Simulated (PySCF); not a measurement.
Gas-phase reaction: GaF + 3 Cl = GaCl2 + ClF

Energies from PySCF, thermal terms from the rigid-rotor harmonic-oscillator model, ideal gas at 1 bar. † marks an energy on the PBE0/def2-TZVP geometry and frequencies; other levels use their own. CCSD(T) freezes the core. 6-31G* has spherical d functions here. Open shells (unrestricted): Cl (multiplicity 2, electronic degeneracy 6), GaCl2 (multiplicity 2); the rest are closed-shell singlets. Spin-orbit splitting is ignored; it lowers the true energy and changes the entropy of Cl. B3LYP is the form with VWN-RPA correlation. Ga: all electrons, no relativistic terms. GaCl2: computed as isolated molecules; such fragments, hydroxides, amides, oligomers or adducts are transient or little studied in the gas. CCSD(T) isn't extrapolated to the basis-set limit; its ΔH°(298 K) is -266.4 kJ in def2-SVP and -323.7 kJ in def2-TZVPP. The harmonic model lacks anharmonicity and excited electronic states, which grow with temperature; levels with a mode under 35 cm⁻¹ are left out. Soft modes under 120 cm⁻¹ make the harmonic entropy rough for GaCl2.

ΔH° and ΔS° at 298 K: B3LYP/6-31G* -291 kJ, -210 J/K; B3LYP/def2-TZVP† -316 kJ, -212 J/K; CCSD(T)/def2-SVP† -266 kJ, -212 J/K; CCSD(T)/def2-TZVPP† -324 kJ, -212 J/K; PBE/def2-TZVP† -389 kJ, -212 J/K; PBE0/def2-SVP† -347 kJ, -212 J/K.

With the heat capacities included, give log10 K (1 bar) at 600, 800, 1000, 1600, 2500 K from B3LYP/6-31G*, B3LYP/def2-TZVP†, CCSD(T)/def2-SVP†, CCSD(T)/def2-TZVPP†, PBE/def2-TZVP†, PBE0/def2-SVP†.


```tsv
T (K)	B3LYP/6-31G*	B3LYP/def2-TZVP†	CCSD(T)/def2-SVP†	CCSD(T)/def2-TZVPP†	PBE/def2-TZVP†	PBE0/def2-SVP†
600	14.3	16.3	12.0	17.0	22.7	19.0
800	7.9	9.4	6.1	9.9	14.2	11.4
1000	4.1	5.2	2.6	5.6	9.0	6.8
1600	-1.7	-1.1	-2.7	-0.8	1.3	-0.1
2500	-5.3	-4.9	-6.0	-4.8	-3.4	-4.3
```
